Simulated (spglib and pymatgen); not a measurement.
## LaY(B$_{2}$Rh$_{3}$)$_{2}$: one structure

This cell was written in a non-standard basis with a shifted origin.

```
CELL_PARAMETERS angstrom
      2.00724    -0.12697    -2.39806
      6.19344    -2.14478     9.38252
      3.17961    -5.35356    -1.14004
ATOMIC_POSITIONS crystal
  B  0.03623 0.49739 0.90090
  B  0.87015 0.66435 0.23394
  B  0.53771 0.99813 0.90016
  B  0.37163 0.16509 0.23320
  La 0.70393 0.83124 0.56705
  Rh 0.70393 0.83124 0.06705
  Rh 0.96608 0.08598 0.05964
  Rh 0.94712 0.57650 0.56912
  Rh 0.46074 0.08598 0.56498
  Rh 0.44178 0.57650 0.07446
  Rh 0.20393 0.33124 0.06705
  Y  0.20393 0.33124 0.56705
```

Q: What is the symmetry of this crystal? Give space group, standard cell and sites.

A: Orthorhombic, point group mmm, Pearson symbol oP12; the primitive cell holds 12 atoms. Sites, in one of the equivalent choices of origin:

Space group Pmmm (No. 47); a = 3.130 Å, b = 5.502 Å, c = 9.535 Å, α = β = γ = 90.00°

```json
[
 {"atom": "La", "site": "1e", "symmetry": "mmm", "x": "0.0000", "y": "0.5000", "z": "0.0000"},
 {"atom": "Y", "site": "1c", "symmetry": "mmm", "x": "0.0000", "y": "0.0000", "z": "0.5000"},
 {"atom": "B", "site": "2r", "symmetry": "mm2", "x": "0.0000", "y": "0.5000", "z": "0.3338"},
 {"atom": "B", "site": "2q", "symmetry": "mm2", "x": "0.0000", "y": "0.0000", "z": "0.1669"},
 {"atom": "Rh", "site": "1h", "symmetry": "mmm", "x": "0.5000", "y": "0.5000", "z": "0.5000"},
 {"atom": "Rh", "site": "1b", "symmetry": "mmm", "x": "0.5000", "y": "0.0000", "z": "0.0000"},
 {"atom": "Rh", "site": "4v", "symmetry": "m..", "x": "0.5000", "y": "0.2473", "z": "0.2547"}
]
```

Structure: Materials Project mp-1222811, relaxed with DFT. (spglib and pymatgen; tolerance 0.01 Å.)
